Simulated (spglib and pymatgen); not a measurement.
Y2B6Os in Pbam

```cif
data_B24Os4Y8
_chemical_formula_sum 'Y8 B24 Os4'
_space_group_name_H-M_alt 'Pbam'
_space_group_IT_number 55
_space_group_name_Hall '-P 2 2ab'
_cell_length_a 9.15927
_cell_length_b 11.53005
_cell_length_c 3.65733
_cell_angle_alpha 90.000
_cell_angle_beta 90.000
_cell_angle_gamma 90.000
loop_
_atom_site_label
_atom_site_type_symbol
_atom_site_symmetry_multiplicity
_atom_site_Wyckoff_symbol
_atom_site_fract_x
_atom_site_fract_y
_atom_site_fract_z
_atom_site_occupancy
Y1 Y 4 g 0.32220 0.41380 0.00000 1
Y2 Y 4 g 0.44410 0.12640 0.00000 1
B1 B 4 h 0.05370 0.06740 0.50000 1
B2 B 4 h 0.24690 0.08010 0.50000 1
B3 B 4 h 0.29030 0.23290 0.50000 1
B4 B 4 h 0.13210 0.31400 0.50000 1
B5 B 4 h 0.48370 0.28690 0.50000 1
B6 B 4 h 0.11170 0.46900 0.50000 1
Os1 Os 4 g 0.13730 0.17850 0.00000 1
```

Question: Do the factor-group analysis of the Γ-point phonons.

Answer: Point group mmm, 36 atoms in the primitive cell, 108 modes. Γ = 18Ag + 18B1g + 9B2g + 9B3g + 9Au + 9B1u + 18B2u + 18B3u. Acoustic: B1u + B2u + B3u. IR active: 8B1u + 17B2u + 17B3u. Raman active: 18Ag + 18B1g + 9B2g + 9B3g. Silent: 9Au. (Labels as in phonopy's character tables, standard setting.)

Question: Which tensor components does the point group allow?

Answer: 
```
Quantity                                                                               Result
------------------------  -------------------------------------------------------------------
Point group                                                                               mmm
Centre of inversion                                                                       yes
Chiral (Sohncke) group                                                                     no
Spontaneous polarisation                                                            forbidden
Dielectric tensor                                       3 independent; non-zero ε11, ε22, ε33
Piezoelectric tensor                                                                 all zero
Elastic tensor            9 independent; non-zero C11, C12, C13, C22, C23, C33, C44, C55, C66
```

(Cartesian frame: a along x, b in the xy plane; Voigt indices.)

The structure is the DFT-relaxed one (GGA, GGA+U or r2SCAN) of Materials Project entry mp-1201886. Analysis: spglib and pymatgen, 0.01 Å.
